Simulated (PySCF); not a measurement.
Gas-phase reaction: 2 HSiNH₂ + 2 SiH₃ ⇌ SiH₂(NH₂)₂ + c-Si₃H₆

Energies from PySCF, thermal terms from the rigid-rotor harmonic-oscillator model, ideal gas at 1 bar. † marks an energy on the PBE0/def2-TZVP geometry and frequencies; other levels use their own. CCSD(T) freezes the core. 6-31G* has spherical d functions here. Open shells (unrestricted): SiH₃ (multiplicity 2); the rest are closed-shell singlets. HSiNH₂, SiH₂(NH₂)₂, c-Si₃H₆: computed as isolated molecules; such fragments, hydroxides, amides, oligomers or adducts are transient or little studied in the gas. CCSD(T) isn't extrapolated to the basis-set limit.

PBE0/def2-TZVP gives ΔH°(298 K) = -512 kJ.

**Question.** What do PBE0/def2-QZVP†, HF/6-31G*, CCSD(T)/def2-SVP† give?

**Answer.** PBE0/def2-QZVP†: -512 kJ; HF/6-31G*: -362 kJ; CCSD(T)/def2-SVP†: -434 kJ. For scale, ΔH°(298 K) is -512 kJ at this level, -491 kJ at ωB97M-V/def2-TZVP†, and runs from -584 to -362 kJ over the 20 levels computed († marks an energy on the PBE0/def2-TZVP geometry).
